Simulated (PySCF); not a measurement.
C$_{2}$H$_{3}$AuN (SMILES C[N+]#[C-]->[Au+]), charge +1, singlet, geometry from GFN2-xTB (such geometries of metal compounds can be far from the true shape) (the multiplicity is a formal guess) (core potentials on Au); MN15/def2-SV(P) (PySCF).

Here is a job for PySCF.
```python
from pyscf import gto, scf, dft

mol = gto.Mole()
mol.atom = '''
    Au   -0.52522233   -0.38691198   -0.31927278
    C     2.66227438    1.95706220    1.62592323
    N     1.67108069    1.23289944    1.01238363
    C     0.84107640    0.62454524    0.50220042
    H     2.36765786    3.00768934    1.67716498
    H     3.58812207    1.86558884    1.05348924
    H     2.81911464    1.57282779    2.63646796
'''
mol.basis = 'def2-sv(p)'
mol.ecp = {'Au': 'def2-sv(p)'}
mol.charge = 1
mol.verbose = 4
mol.build()

mf = dft.RKS(mol)
mf.xc = 'mn15'
mf.grids.atom_grid = (30, 110)
mf.kernel()
mf.analyze()
```

The log (banner, timings and long lists left out):

```
PySCF version 2.14.0

[INPUT] verbose = 4
[INPUT] num. atoms = 7
[INPUT] num. electrons = 40
[INPUT] charge = 1
[INPUT] spin (= nelec alpha-beta = 2S) = 0
[INPUT] symmetry False subgroup None
[INPUT] Mole.unit = angstrom
[INPUT] Symbol           X                Y                Z      unit          X                Y                Z       unit  Magmom
[INPUT]  1 Au    -0.525222330000  -0.386911980000  -0.319272780000 AA   -0.992526358206  -0.731157676513  -0.603338113229 Bohr   0.0
[INPUT]  2 C      2.662274380000   1.957062200000   1.625923230000 AA    5.030969446646   3.698311566739   3.072549604268 Bohr   0.0
[INPUT]  3 N      1.671080690000   1.232899440000   1.012383630000 AA    3.157884836149   2.329842280730   1.913127793693 Bohr   0.0
[INPUT]  4 C      0.841076400000   0.624545240000   0.502200420000 AA    1.589404045835   1.180219456001   0.949021253442 Bohr   0.0
[INPUT]  5 H      2.367657860000   3.007689340000   1.677164980000 AA    4.474224912074   5.683709120374   3.169382477912 Bohr   0.0
[INPUT]  6 H      3.588122070000   1.865588840000   1.053489240000 AA    6.780568013807   3.525451968645   1.990806138776 Bohr   0.0
[INPUT]  7 H      2.819114640000   1.572827790000   2.636467960000 AA    5.327354583352   2.972213764205   4.982202380591 Bohr   0.0

nuclear repulsion = 136.31649178913
number of shells = 35
number of NR pGTOs = 134
number of NR cGTOs = 73
basis = def2-sv(p)
ecp = {'Au': 'def2-sv(p)'}

******** <class 'pyscf.dft.rks.RKS'> ********
method = RKS
initial guess = minao
damping factor = 0
level_shift factor = 0
DIIS = <class 'pyscf.scf.diis.CDIIS'>
diis_start_cycle = 1
diis_space = 8
diis_damp = 0
SCF conv_tol = 1e-09
SCF conv_tol_grad = None
SCF max_cycles = 50
direct_scf = True
direct_scf_tol = 1e-13
XC library pyscf.dft.libxc version 7.1.2
    S. Lehtola, C. Steigemann, M. J. T. Oliveira, and M. A. L. Marques,  SoftwareX 7, 1–5 (2018)
XC functionals = mn15
    H. S. Yu, X. He, S. L. Li, and D. G. Truhlar,  Chem. Sci. 7, 5032–5051 (2016)
    H. S. Yu, X. He, S. L. Li, and D. G. Truhlar,  Chem. Sci. 7, 5032–5051 (2016)
radial grids:
    Treutler-Ahlrichs [JCP 102, 346 (1995); DOI:10.1063/1.469408] (M4) radial grids

becke partition: Becke, JCP 88, 2547 (1988); DOI:10.1063/1.454033
pruning grids: <function nwchem_prune>
grids dens level: 3
symmetrized grids: False
atomic radii adjust function: <function treutler_atomic_radii_adjust>
User specified grid scheme (30, 110)
small_rho_cutoff = 0
Set gradient conv threshold to 3.16228e-05
Initial guess from minao.
tot grids = 17200
init E= -256.842781246316

WARN: HOMO -0.598484903234202 == LUMO -0.598413227558693

cycle= 1 E= -265.046948028408  delta_E= -8.2  |g|=  2.4  |ddm|= 10.5
  HOMO = -0.294330197078292  LUMO = -0.230141836723671  gap/eV = 1.74665
cycle= 2 E= -221.213607821738  delta_E= 43.8  |g|=  8.3  |ddm|= 27.4
  HOMO = -0.429504879068014  LUMO = -0.268324296746727  gap/eV = 4.38595
cycle= 3 E= -267.495953355697  delta_E= -46.3  |g|= 0.917  |ddm|= 26.4
  HOMO = -0.491796582397336  LUMO = -0.254345590211624  gap/eV = 6.46137
cycle= 4 E= -267.66594078756  delta_E= -0.17  |g|= 0.387  |ddm|= 0.861
  HOMO = -0.523690940233108  LUMO = -0.269384104124045  gap/eV = 6.92004
cycle= 5 E= -267.704601995566  delta_E= -0.0387  |g|= 0.144  |ddm|= 0.404
  HOMO = -0.557951086453042  LUMO = -0.283492758549327  gap/eV = 7.46839
cycle= 6 E= -267.711132442075  delta_E= -0.00653  |g|= 0.0691  |ddm|= 0.262
  HOMO = -0.549384795958856  LUMO = -0.276778633237312  gap/eV = 7.41799
cycle= 7 E= -267.712011390388  delta_E= -0.000879  |g|= 0.0338  |ddm|= 0.084
  HOMO = -0.547503354039788  LUMO = -0.275053476933047  gap/eV = 7.41374
cycle= 8 E= -267.712244268593  delta_E= -0.000233  |g|= 0.0046  |ddm|= 0.0243
  HOMO = -0.546423138846494  LUMO = -0.2741389986752  gap/eV = 7.40923
cycle= 9 E= -267.712252305657  delta_E= -8.04e-06  |g|= 0.00148  |ddm|= 0.01
  HOMO = -0.546440670664591  LUMO = -0.274160510273562  gap/eV = 7.40912
cycle= 10 E= -267.712253655128  delta_E= -1.35e-06  |g|= 0.000527  |ddm|= 0.00588
  HOMO = -0.546397248867216  LUMO = -0.274147142470971  gap/eV = 7.40830
cycle= 11 E= -267.712253812899  delta_E= -1.58e-07  |g|= 0.00012  |ddm|= 0.00175
  HOMO = -0.546404297487994  LUMO = -0.274156796212635  gap/eV = 7.40823
cycle= 12 E= -267.712253828787  delta_E= -1.59e-08  |g|= 2.89e-05  |ddm|= 0.000809
  HOMO = -0.546402563474075  LUMO = -0.274154983753508  gap/eV = 7.40823
cycle= 13 E= -267.712253829256  delta_E= -4.69e-10  |g|= 5.1e-06  |ddm|= 0.00011
  HOMO = -0.546402441739433  LUMO = -0.274155061419638  gap/eV = 7.40823
Extra cycle  E= -267.712253829272  delta_E= -1.58e-11  |g|= 2.75e-06  |ddm|= 1.39e-05
converged SCF energy = -267.712253829272
**** SCF Summaries ****
Total Energy =                        -267.712253829271617
Nuclear Repulsion Energy =             136.316491789130140
One-electron Energy =                 -677.238425704671613
Two-electron Energy =                  273.209680086269827
Two-electron Coulomb Energy =          304.159611550345801
DFT Exchange-Correlation Energy =      -30.949931464075959
HOMO-LUMO gap [eV] =                     7.408228558815702
**** MO energy ****
MO #1   energy= -14.3850095644979  occ= 2
MO #2   energy= -10.3608436866225  occ= 2
MO #3   energy= -10.2756781178647  occ= 2
MO #4   energy= -4.37211542928765  occ= 2
MO #5   energy= -2.58760951094765  occ= 2
MO #6   energy= -2.55876916129395  occ= 2
MO #7   energy= -2.55874782422723  occ= 2
MO #8   energy= -1.23146863679555  occ= 2
MO #9   energy= -1.02316048391222  occ= 2
MO #10  energy= -0.798671193140139 occ= 2
MO #11  energy= -0.762347433241976 occ= 2
MO #12  energy= -0.725821171511696 occ= 2
MO #13  energy= -0.7257811885069   occ= 2
MO #14  energy= -0.633315699946863 occ= 2
MO #15  energy= -0.63326936061376  occ= 2
MO #16  energy= -0.577468629818942 occ= 2
MO #17  energy= -0.577462522477825 occ= 2
MO #18  energy= -0.570407837479828 occ= 2
MO #19  energy= -0.570374607527567 occ= 2
MO #20  energy= -0.546402441739433 occ= 2
MO #21  energy= -0.274155061419638 occ= 0
MO #22  energy= -0.195280192203059 occ= 0
MO #23  energy= -0.195270307137792 occ= 0
MO #24  energy= -0.0810103948492525 occ= 0
MO #25  energy= -0.0809775507500623 occ= 0
MO #26  energy= -0.0516962432818726 occ= 0
MO #27  energy= -0.000503247218523128 occ= 0
MO #28  energy= 0.0215507893007917 occ= 0

WARN: System has nonzero charge 1; the dipole moment is origin-dependent.
Location of origin: [0. 0. 0.]

Dipole moment(X, Y, Z, Debye):  3.28099,  2.40462,  2.01613
```
